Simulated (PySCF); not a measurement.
Gas-phase reaction: 2 BI₃ + 6 H → 3 I₂ + B₂H₆

Method: PySCF energies plus ideal-gas RRHO corrections (1 bar). † marks an energy on the PBE0/def2-TZVP geometry and frequencies; other levels use their own. MP2 freezes the core. Open shells (unrestricted): H (multiplicity 2); the rest are closed-shell singlets. B3LYP is the form with VWN-RPA correlation. I: scalar-relativistic def2 core potential, no spin-orbit coupling. MP2 isn't extrapolated to the basis-set limit.

| level | ΔH°(298 K), kJ |
|---|---|
| B3LYP/def2-TZVP† | (withheld) |
| BLYP/def2-TZVP† | (withheld) |
| M06-2X/def2-TZVP† | -1113 |
| MP2/def2-TZVPP† | -927 |
| PBE/def2-SVP | -1021 |
| PBE/def2-TZVP† | (withheld) |
| LDA/def2-TZVP† | -1180 |

What belongs in the gaps?


- B3LYP/def2-TZVP†, ΔH°(298 K), kJ: -1174
- BLYP/def2-TZVP†, ΔH°(298 K), kJ: -1159
- PBE/def2-TZVP†, ΔH°(298 K), kJ: -1070
